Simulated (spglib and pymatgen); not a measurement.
Space group I-43m (No. 217); a = 7.730 Å, b = 7.730 Å, c = 7.730 Å, α = 90.00°, β = 90.00°, γ = 90.00°

| atom | site | symmetry | x | y | z |
|---|---|---|---|---|---|
| Eu | 6b | -42.m | 0.0000 | 0.0000 | 0.5000 |
| Ge | 8c | .3m | 0.3112 | 0.3112 | 0.3112 |
| Ir | 8c | .3m | 0.1319 | 0.1319 | 0.1319 |

All Ge atoms are moved by 0.15 Å along [110], the rest is kept.

Problem. Give the symmetry of the changed crystal and its independent sites.

Solution. Monoclinic, point group m (order 2, from 24), Pearson symbol mS22. Sites in one of the equivalent settings:

Space group Cm (No. 8); a = 7.730 Å, b = 10.932 Å, c = 6.694 Å, α = 90.00°, β = 125.26°, γ = 90.00°

```json
[
 {"atom": "Eu", "site": "2a", "symmetry": "m", "x": "0.0000", "y": "0.5000", "z": "0.0000"},
 {"atom": "Eu", "site": "4b", "symmetry": "1", "x": "0.2500", "y": "0.2500", "z": "0.5000"},
 {"atom": "Ge", "site": "4b", "symmetry": "1", "x": "0.1751", "y": "0.1888", "z": "0.9726"},
 {"atom": "Ge", "site": "2a", "symmetry": "m", "x": "0.4863", "y": "0.5000", "z": "0.3502"},
 {"atom": "Ge", "site": "2a", "symmetry": "m", "x": "0.1086", "y": "0.5000", "z": "0.5949"},
 {"atom": "Ir", "site": "4b", "symmetry": "1", "x": "0.3681", "y": "0.3681", "z": "0.0000"},
 {"atom": "Ir", "site": "2a", "symmetry": "m", "x": "0.0000", "y": "0.0000", "z": "0.7362"},
 {"atom": "Ir", "site": "2a", "symmetry": "m", "x": "0.2638", "y": "0.0000", "z": "0.2638"}
]
```

The structure is the DFT-relaxed one (GGA, GGA+U or r2SCAN) of Materials Project entry mp-1095238. Analysis: spglib and pymatgen, 0.01 Å.
